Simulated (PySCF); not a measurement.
Gas-phase reaction: HPO2 + HO2 = HPO3 + OH

Computed with PySCF and rigid-rotor harmonic-oscillator thermochemistry at 1 bar. † marks an energy on the PBE0/def2-TZVP geometry and frequencies; other levels use their own. MP2 and CCSD(T) freeze the core. 6-31G* has spherical d functions here. Open shells (unrestricted): HO2 (multiplicity 2), OH (multiplicity 2, electronic degeneracy 4); the rest are closed-shell singlets. Spin-orbit splitting is ignored; it lowers the true energy and changes the entropy of OH. B3LYP is the form with VWN-RPA correlation. HPO2, HPO3: computed as isolated molecules; such fragments, hydroxides, amides, oligomers or adducts are transient or little studied in the gas. MP2 isn't extrapolated to the basis-set limit; its ΔH°(298 K) is -192.6 kJ in def2-SVP and -250.1 kJ in def2-TZVPP. CCSD(T) isn't extrapolated to the basis-set limit; its ΔH°(298 K) is -155.6 kJ in def2-SVP and -213.0 kJ in def2-TZVPP. The harmonic model lacks anharmonicity and excited electronic states, which grow with temperature; levels with a mode under 35 cm⁻¹ are left out. Internal rotation in HPO2, HPO3 is treated as a harmonic vibration of one conformer, which makes the entropy rough.

ΔH° and ΔS° at 298 K: B3LYP/6-31G* -135 kJ, -26 J/K; BLYP/def2-TZVP† -161 kJ, -27 J/K; CCSD(T)/def2-TZVPP† -213 kJ, -27 J/K; HF/def2-TZVP† -265 kJ, -27 J/K; MP2/def2-TZVPP† -250 kJ, -27 J/K; PBE/def2-TZVP† -166 kJ, -27 J/K.

Q: With the heat capacities included, give log10 K (1 bar) at 800, 1000, 1400, 1800, 2500 K from B3LYP/6-31G*, BLYP/def2-TZVP†, CCSD(T)/def2-TZVPP†, HF/def2-TZVP†, MP2/def2-TZVPP†, PBE/def2-TZVP†.

A: 
```json
[
 {"T (K)": "800", "B3LYP/6-31G*": "7.6", "BLYP/def2-TZVP†": "9.2", "CCSD(T)/def2-TZVPP†": "12.6", "HF/def2-TZVP†": "16.0", "MP2/def2-TZVPP†": "15.0", "PBE/def2-TZVP†": "9.5"},
 {"T (K)": "1000", "B3LYP/6-31G*": "5.9", "BLYP/def2-TZVP†": "7.2", "CCSD(T)/def2-TZVPP†": "9.9", "HF/def2-TZVP†": "12.6", "MP2/def2-TZVPP†": "11.8", "PBE/def2-TZVP†": "7.4"},
 {"T (K)": "1400", "B3LYP/6-31G*": "4.0", "BLYP/def2-TZVP†": "4.9", "CCSD(T)/def2-TZVPP†": "6.8", "HF/def2-TZVP†": "8.7", "MP2/def2-TZVPP†": "8.2", "PBE/def2-TZVP†": "5.0"},
 {"T (K)": "1800", "B3LYP/6-31G*": "2.9", "BLYP/def2-TZVP†": "3.6", "CCSD(T)/def2-TZVPP†": "5.1", "HF/def2-TZVP†": "6.6", "MP2/def2-TZVPP†": "6.2", "PBE/def2-TZVP†": "3.7"},
 {"T (K)": "2500", "B3LYP/6-31G*": "1.9", "BLYP/def2-TZVP†": "2.3", "CCSD(T)/def2-TZVPP†": "3.4", "HF/def2-TZVP†": "4.5", "MP2/def2-TZVPP†": "4.2", "PBE/def2-TZVP†": "2.4"}
]
```
